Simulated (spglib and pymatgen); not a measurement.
**Li5H9Pt2: one structure**

This cell was written in a non-standard basis with a shifted origin.

```xyz
32
Lattice="5.5477 -6.0246 -2.0831 4.8595 12.0107 -4.6540 0.9762 -6.2402 3.5065" Properties=species:S:1:pos:R:3 pbc="T T T"
H      3.8521     1.3741     0.3299
H      8.6070    -1.7351    -2.9914
H      7.8941    -3.0152    -1.1878
H      6.8858     5.3803    -3.1772
H      7.5987     6.6604    -4.9809
H      3.6274    -8.1093     2.1823
H      5.1332    -9.7445     1.6169
H      4.5650     2.6543    -1.4738
H      5.7584    -2.4960    -0.5410
H      5.5001     1.3790    -3.1316
H      0.8329    -1.4801     0.5440
H      4.8748    -5.8695    -0.9736
H      6.0930     8.2956    -4.4155
H      7.0058    -0.2562    -3.6970
H      5.3801     7.0155    -2.6119
H      4.2527    -0.8608     0.0243
H      3.0309    -4.2905     2.0375
H      5.8047    -7.3028     0.9959
Li     7.7464     1.8226    -3.0843
Li     4.9726     4.8349    -2.0428
Li     6.1872    -4.0800    -1.8679
Li     5.1504     0.6499    -1.1679
Li    10.3424     2.9953    -5.0008
Li     8.5822     4.9067    -4.3398
Li     6.9106    -1.2616    -1.8288
Li     4.4461    -4.2855     0.3532
Li     2.6859    -2.3740     1.0141
Li     2.3997     0.0331    -0.4458
Pt     6.6145     6.9167    -3.6911
Pt     6.3727    -6.2829    -0.4412
Pt     4.2605    -2.0826    -1.0735
Pt     3.3307     2.7531    -0.3946
```

Question: What is the symmetry of this crystal? Give space group, standard cell and sites.

Answer: Tetragonal, point group 4/mmm, Pearson symbol tI64; the primitive cell holds 32 atoms. Sites, in one of the equivalent choices of origin:

Space group I4/mcm (No. 140); a = 8.2868 Å, b = 8.2868 Å, c = 8.4505 Å, α = 90.00°, β = 90.00°, γ = 90.00°

```
atom  site  symmetry       x       y       z
----  ----  --------  ------  ------  ------
Li     16l       ..m  0.1488  0.3512  0.1586
Li      4c     4/m..  0.0000  0.0000  0.0000
H      32m         1  0.2274  0.0743  0.1357
H       4d      m.mm  0.0000  0.5000  0.0000
Pt      8h      m.2m  0.3420  0.1580  0.0000
```

Coordinates from mp-643656 of the Materials Project (computed, not measured). Worked out with spglib and pymatgen to 0.01 Å.
